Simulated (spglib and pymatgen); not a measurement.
Simulated powder pattern, Cu Kα1, λ = 1.54056 Å (kinematic, ideal powder, no thermal factors, no anomalous dispersion; the 14 strongest lines at most, above 1 %, up to 2θ = 90°):

| 2θ (°) | I/Imax (%) |
|---|---|
| 26.18 | 19 |
| 26.26 | 18 |
| 32.10 | 39 |
| 33.48 | 100 |
| 33.62 | 100 |
| 34.29 | 49 |
| 34.32 | 21 |
| 47.68 | 41 |
| 48.68 | 32 |
| 49.01 | 15 |
| 53.73 | 17 |
| 59.51 | 17 |
| 60.81 | 24 |
| 61.07 | 35 |

Q: Which structure gives this pattern?
(A) BaYMn2O5, P4/nmm, origin choice 1 (No. 129), a = b = 5.6162 Å, c = 7.8015 Å, α = β = γ = 90.00°
(B) Y2MnNiO6, P2₁/c (No. 14), a = 5.2799 Å, b = 5.5998 Å, c = 9.2064 Å, α = γ = 90.00°, β = 124.59°
(C) Y2MnCoO6, P2₁/c (No. 14), a = 5.2258 Å, b = 5.5721 Å, c = 9.0974 Å, α = γ = 90.00°, β = 124.75°
(D) Sm2MnCoO6, P2₁/c (No. 14), a = 5.3880 Å, b = 5.6473 Å, c = 9.3970 Å, α = γ = 90.00°, β = 124.90°

A: C, Y2MnCoO6, P2₁/c (No. 14), a = 5.2258 Å, b = 5.5721 Å, c = 9.0974 Å, α = γ = 90.00°, β = 124.75°

Other candidates: Y2MnNiO6, DFT-relaxed, Materials Project mp-19192; Sm2MnCoO6, DFT-relaxed, Materials Project mp-1188690; BaYMn2O5, DFT-relaxed, Materials Project mp-1182186.

Coordinates from mp-1189894 of the Materials Project (computed, not measured). By spglib and pymatgen, symprec 0.01 Å.
